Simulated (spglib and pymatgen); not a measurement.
Space group C2/c (No. 15); a = 5.1307 Å, b = 13.7582 Å, c = 9.4626 Å, α = γ = 90.00°, β = 90.31°

| atom | site | symmetry | x | y | z |
|---|---|---|---|---|---|
| Ti | 4e | 2 | 0.0000 | 0.5875 | 0.2500 |
| Ti | 4d | -1 | 0.2500 | 0.2500 | 0.5000 |
| S | 8f | 1 | 0.2514 | 0.3920 | 0.0681 |
| O | 8f | 1 | 0.0105 | 0.1516 | 0.5858 |
| O | 8f | 1 | 0.2736 | 0.0691 | 0.0768 |
| O | 8f | 1 | 0.2237 | 0.4684 | 0.1713 |
| O | 8f | 1 | 0.2972 | 0.1705 | 0.3430 |
| O | 8f | 1 | 0.0536 | 0.3150 | 0.0916 |

### Question
Decompose the zone-centre vibrations into irreducible representations and say which are IR or Raman active.

### Answer
Point group 2/m, 28 atoms in the primitive cell, 84 modes. Γ = 19Ag + 20Bg + 22Au + 23Bu. Acoustic: Au + 2Bu. IR active: 21Au + 21Bu. Raman active: 19Ag + 20Bg. Silent: none. (Labels as in phonopy's character tables, standard setting.)

The structure is the DFT-relaxed one (GGA, GGA+U or r2SCAN) of Materials Project entry mp-505270. (spglib and pymatgen; tolerance 0.01 Å.)
